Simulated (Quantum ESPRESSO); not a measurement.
```
CELL_PARAMETERS angstrom
      0.00000     4.48893     4.48893
      4.48893     0.00000     4.48893
      4.48893     4.48893     0.00000
ATOMIC_POSITIONS crystal
  Ba 0.25000 0.25000 0.25000
  Ba 0.75000 0.75000 0.75000
  Ba 0.50000 0.50000 0.50000
  Mo 0.00000 0.00000 0.00000
  O  0.78274 0.21726 0.21726
  O  0.21726 0.78274 0.78274
  O  0.21726 0.78274 0.21726
  O  0.78274 0.21726 0.78274
  O  0.21726 0.21726 0.78274
  O  0.78274 0.78274 0.21726
```
Geometry: a computed entry of the Materials Project; it was not checked against measured cells. It is Ba3MoO6 in Fm-3m; whether this form has been observed was not checked. Stability against distortions was not tested. Forces on the atoms reach 0.48 eV/Å at this level. The run has no spin polarisation.

A lattice sum over point charges, one formal value an element (Ba +2, Mo +6, O -2), with no Sternheimer factor, costs far less than a self-consistent run. Taken along the main axis of each site's self-consistent tensor, it gives:

```csv
site,"V along that axis, point charges (a.u.)"
"O (atoms 5, 6, 7, 8, 9, 10)",0.203
```

Question: How do the values of a PBE PAW density (pw.x of a modified build of Quantum ESPRESSO, JTH datasets) with the all-electron reconstruction of Petrilli and co-workers compare?

Answer: 
```json
[
 {"site": "O", "Vzz, PAW (a.u.)": "-0.166", "PAW over point charges": "-0.8"}
]
```
Along that axis the sign differs on O.  Cores are frozen. Against all-electron runs on small test molecules, this scheme's |Vzz| missed by −2 to +6 % on O.
